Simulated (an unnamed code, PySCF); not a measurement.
triflate (CF3O3S), SMILES O=S(=O)([O-])C(F)(F)F, charge -1.

Geometry: PBE0-D3(BJ)/def2-SVPD.

Estimates of the vertical detachment energy (IE) of the anion in eV. Rows of orbital energies are one-electron estimates, which approximate functionals can put far too low.

```csv
level,IE
"−ε(HOMO), −ε(LUMO), PBE/def2-SVPD (PySCF)",?
"ΔSCF, ωB97X-V/def2-SVPD (unnamed code), final states of multiplicity 2",5.66
```

Q: Fill in the missing entries. (The exact figures need the calculation; the answer reports its results.)

A: 
- −ε(HOMO), −ε(LUMO), PBE/def2-SVPD (PySCF), IE: 1.46

Q: What vertical singlet–triplet gap does ΔSCF give with ωB97X-V/def2-SVPD (unnamed code)? (An estimate is asked for; the answer gives what the named calculation found.)

A: 6.97 eV (triplet above singlet where positive).
